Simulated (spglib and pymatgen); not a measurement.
NdAsPd: one structure

The cell below is in an arbitrary setting: basis, origin, orientation and order of atoms are not standard.

```
CELL_PARAMETERS angstrom
      2.32593    -0.56277    -7.45593
     -4.12371    -0.68858    -1.23445
      1.57089     4.06222     0.18344
ATOMIC_POSITIONS crystal
  As 0.38892 0.18362 0.18494
  As 0.88892 0.51696 0.85161
  Nd 0.12929 0.85029 0.51827
  Nd 0.62929 0.85029 0.51827
  Pd 0.86930 0.18362 0.18494
  Pd 0.36930 0.51696 0.85161
```

Task: Reduce this cell to its standard setting and name the space group.

Result: Hexagonal, point group 6mm, Pearson symbol hP6; the primitive cell holds 6 atoms. Sites, in one of the equivalent choices of origin:

Space group P6₃mc (No. 186); a = b = 4.359 Å, c = 7.831 Å, α = β = 90.00°, γ = 120.00°

| atom | site | symmetry | x | y | z |
|---|---|---|---|---|---|
| Nd | 2a | 3m. | 0.0000 | 0.0000 | 0.4999 |
| As | 2b | 3m. | 0.6667 | 0.3333 | 0.2595 |
| Pd | 2b | 3m. | 0.3333 | 0.6667 | 0.2399 |

The structure is the DFT-relaxed one (GGA, GGA+U or r2SCAN) of Materials Project entry mp-8950. Worked out with spglib and pymatgen to 0.01 Å.
